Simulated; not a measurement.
Input file for the program: R-MP2/aug-cc-pV(T+d)Z on CH3NO (SMILES NC=O). Files ending in .json are basis or fitting sets from the Basis Set Exchange.

Input for the program:
```yaml
crystal:
  periodic: [false, false, false]
  atoms:
    - {symbol: N, position_ang: [-0.51249895, 0.68986871, 3.37457504]}
    - {symbol: C, position_ang: [0.25854681, -0.17148237, 4.07743827]}
    - {symbol: O, position_ang: [0.22185178, -0.32639910, 5.27839220]}
    - {symbol: H, position_ang: [-1.18208860, 1.26085317, 3.86451951]}
    - {symbol: H, position_ang: [-0.42783664, 0.76359121, 2.37227586]}
    - {symbol: H, position_ang: [0.94926959, -0.73903941, 3.42613958]}
basis:
  gaussian:
    orbitals: aug-cc-pV_T+d_Z.json
magnetization: {spin_polarized: false}
correlation: {method: mp2, electrons: outside_noble_gas}
scf: {lower_state_search: off}
```

The log:

```
Functional definition: HF
[...]
these checks for a lower state are left out or cut short: stability, starts, cluster_reference, orbital_swaps, neighbouring_geometries, increment
integrals: 0.36 GiB planned
1200 factors; integrals over basis functions are off by at most 1.0e-3 eV
mean field: 0.51 GiB planned
mean field evaluation 1: about -4595.5931 eV, gradient 4.1e1 eV
mean field evaluation 2: about -4595.5941 eV, gradient 4.1e1 eV
mean field evaluation 4: about -4598.8007 eV, gradient 4.2e0 eV
mean field evaluation 8: about -4598.8549 eV, gradient 4.0e-1 eV
mean field -4598.85654774 eV, -169.0048609124 hartree, gradient 4.2e-6 eV, S^2 0.000000; 0 other end points of the search recorded, 0 dependent functions left out
3 core orbitals not correlated
reference -4598.85654774 eV, -169.0048609124 hartree; 9, 9 occupied and 195, 195 virtual orbitals, 1200 factors
second order -16.75560392 eV of doubles, -0.00000000 eV of singles
Total energy: -4615.61215166 eV, -169.6206179991 hartree
Checks for a lower state left out: stability, starts, cluster_reference, orbital_swaps, neighbouring_geometries, increment
```

Self-consistency was reached.

Cost: around 6 core-seconds (rough).
